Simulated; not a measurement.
DFT, PBE, plane waves, the program's default PAW files, spin-polarised: Fe(100) slab of 8 layers, 1x1, C adatom, atoms displaced (Fe8C), unrelaxed, 9 atoms, spin-polarised from a ferromagnetic start (3 μB on Fe). Basis and mesh were picked for this test and aren't claimed converged.

| Property | Result |
|---|---|
| cell | 2.87, 2.87, 21.63 Å; 90, 90, 90° |
| distance to the nearest atom | 2.02 to 2.45 Å |
| task | single point |
| k mesh | 8×8×1 |
| hamiltonian.xc | pbe |
| kind of files | paw |
| scf.occupations.method | gaussian |
| scf.occupations.width | 0.05 eV |
| output.forces | true |
| magnetization.spin_polarized | true |
| binding of workers (--pin) | off |
| k-point pools (--kpoint-pools) | 1 |
| memory maximum (--max-ram) | 8GiB |
| accuracy | medium (default) |
| basis.precision | auto (default) |
| basis.xc_grid | 2 (default) |
| scf.eigensolver.kind | auto (default) |
| scf.convergence.dr2_threshold | 1e-07 (default) |
| scf.lower_state_search | light (default) |
| k-points after symmetry (for each spin) | 34 |
| bands at the start | 94 |
| electrons | 132 |
| plane waves at Γ | 3461 |
| cutoff (eV) | 420 |
| FFT grid | 20×20×150 |
| symmetry operations | 1 |

Settings of this run: scf.mixing.algorithm = broyden, scf.mixing.preconditioner = kerker; 4 threads.

```
iteration  dr2 (eV)     Hψ
---------  --------  -----
1            2.74e1  27416
2            3.07e1   9785
3            2.85e1   6677
4            6.04e0  10851
5            2.86e0   8519
6           9.95e-1   9122
7           8.50e-1   8560
8           5.68e-1  11775
9           5.07e-1   8349
10          3.54e-1   7977
11          2.77e-1   9497
12          2.10e-1   8218
13          1.86e-1   7269
14          1.46e-1   9444
…                 …      …
30          6.30e-3   6455
31          5.65e-3   6494
32          5.18e-3   8209
33          5.65e-3   7342
34          3.07e-3   8657
35          1.75e-3   7740
36          9.12e-4   9050
37          5.18e-4   8921
…                 …      …
51          6.34e-7   8623
52          1.73e-7  11175
53          9.32e-8  10256
54          4.46e-8   9187
55          2.13e-8   8551
56          1.10e-8   9370
57          2.33e-7   7913
58          7.22e-8  15852
```

It converged after 58 SCF iterations (all cycles of the run, searches included).

Question: The cycle is slow. Which setting should be changed?

Answer: One answer among several that fit: scf.mixing.preconditioner = auto (default) (23 SCF iterations (all cycles of the run, searches included)), all else kept. The other changes of this size gave: scf.mixing.preconditioner = none (30); scf.mixing.algorithm = auto (default) (44). With more settings changed, the fewest of all runs of this system: scf.mixing.algorithm = auto (default), scf.mixing.preconditioner = auto (default) (16). The first change moves the result by: energy under 0.001 meV/atom, forces (largest component) 0.093 meV/Å, magnetization under 0.001 μB/atom, absolute magnetization under 0.001 μB/atom. Counts are of single runs.

Keys are those of the program.
